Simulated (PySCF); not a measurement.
Gas-phase reaction: 2 AlH + N2H2 + 3 Cl2 + 2 H = 2 AlCl3.NH3

Method: PySCF energies plus ideal-gas RRHO corrections (1 bar). † marks an energy on the PBE0/def2-TZVP geometry and frequencies; other levels use their own. 6-31G* has spherical d functions here. Open shells (unrestricted): H (multiplicity 2); the rest are closed-shell singlets. B3LYP is the form with VWN-RPA correlation. Adducts (AlCl3.NH3) have no counterpoise correction, and HF, PBE, BLYP, B3LYP and PBE0 lack dispersion. The harmonic model lacks anharmonicity and excited electronic states, which grow with temperature; levels with a mode under 35 cm⁻¹ are left out. Soft modes under 120 cm⁻¹ make the harmonic entropy rough for AlCl3.NH3.

ΔH° and ΔS° at 298 K: B3LYP/6-31G* -2632 kJ, -742 J/K; B3LYP/def2-TZVP† -2595 kJ, -747 J/K; M06-2X/def2-TZVP† -2719 kJ, -747 J/K; PBE0/def2-TZVP -2667 kJ, -747 J/K; ωB97X-V/def2-TZVP† -2718 kJ, -747 J/K.

### Question
With the heat capacities included, give log10 K (1 bar) at 800, 1000, 1200, 1600, 2500 K from B3LYP/6-31G*, B3LYP/def2-TZVP†, M06-2X/def2-TZVP†, PBE0/def2-TZVP, ωB97X-V/def2-TZVP†.

### Answer
```csv
T (K),B3LYP/6-31G*,B3LYP/def2-TZVP†,M06-2X/def2-TZVP†,PBE0/def2-TZVP,ωB97X-V/def2-TZVP†
800,133.0,130.4,138.5,135.1,138.4
1000,98.7,96.5,103.1,100.3,103.0
1200,75.9,74.0,79.5,77.2,79.4
1600,47.4,46.0,50.1,48.3,50.0
2500,16.9,15.9,18.5,17.4,18.5
```
